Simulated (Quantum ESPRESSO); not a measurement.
Rb2LiSbF6, space group Fm-3m (No. 225):

```xyz
10
Lattice="0.0000 4.3784 4.3784 4.3784 0.0000 4.3784 4.3784 4.3784 0.0000" Properties=species:S:1:pos:R:3 pbc="T T T"
Rb     6.5675     6.5675     6.5675
Rb     2.1892     2.1892     2.1892
Li     4.3784     4.3784     4.3784
Sb     0.0000     0.0000     0.0000
F      2.2166     4.3784     4.3784
F      6.5401     4.3784     4.3784
F      4.3784     2.2166     4.3784
F      4.3784     6.5401     4.3784
F      4.3784     4.3784     2.2166
F      4.3784     4.3784     6.5401
```
The cell comes from the Materials Project (a computed structure). It is Rb2LiSbF6 in Fm-3m; whether this form has been observed was not checked. Stability against distortions was not tested.

| site | Wyckoff letter | site symmetry |
|---|---|---|
| Rb | c | -43m |
| Li | b | m-3m |
| Sb | a | m-3m |
| F | e | 4mm |

Cores are frozen. Against all-electron runs on small test molecules, this scheme's |Vzz| missed by −6 to +4 % (−29 % in KF) on F.

Task: Where does symmetry force the field gradient to vanish or to be axial, and what does the PAW reconstruction of the field gradient on a scalar-relativistic PBE ground state (a modified build of Quantum ESPRESSO, JTH datasets) give?

Result: 
| site | by symmetry | Vzz (a.u.) | η_Q |
|---|---|---|---|
| Rb | vanishes (cubic site) | 0 | – |
| Li | vanishes (cubic site) | 0 | – |
| Sb | vanishes (cubic site) | 0 | – |
| F | axial, η = 0 (an axis of order 3 or more) | 0.635 | 0.00 |
